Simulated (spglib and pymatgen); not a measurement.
Space group Pnnm (No. 58); a = 5.0637 Å, b = 5.8564 Å, c = 3.0997 Å, α = 90.00°, β = 90.00°, γ = 90.00°

```
atom  site  symmetry       x       y       z
----  ----  --------  ------  ------  ------
Co      2a     ..2/m  0.0000  0.0000  0.0000
As      4g       ..m  0.1873  0.3653  0.0000
```

Task: List all atoms of the conventional cell.

Result: 6 atoms, in fractional coordinates:

| atom | x | y | z |
|---|---|---|---|
| Co | 0.0000 | 0.0000 | 0.0000 |
| Co | 0.5000 | 0.5000 | 0.5000 |
| As | 0.1873 | 0.3653 | 0.0000 |
| As | 0.3127 | 0.8653 | 0.5000 |
| As | 0.6873 | 0.1347 | 0.5000 |
| As | 0.8127 | 0.6347 | 0.0000 |

Structure: Materials Project mp-1018672, relaxed with DFT. Analysis: spglib and pymatgen, 0.01 Å.
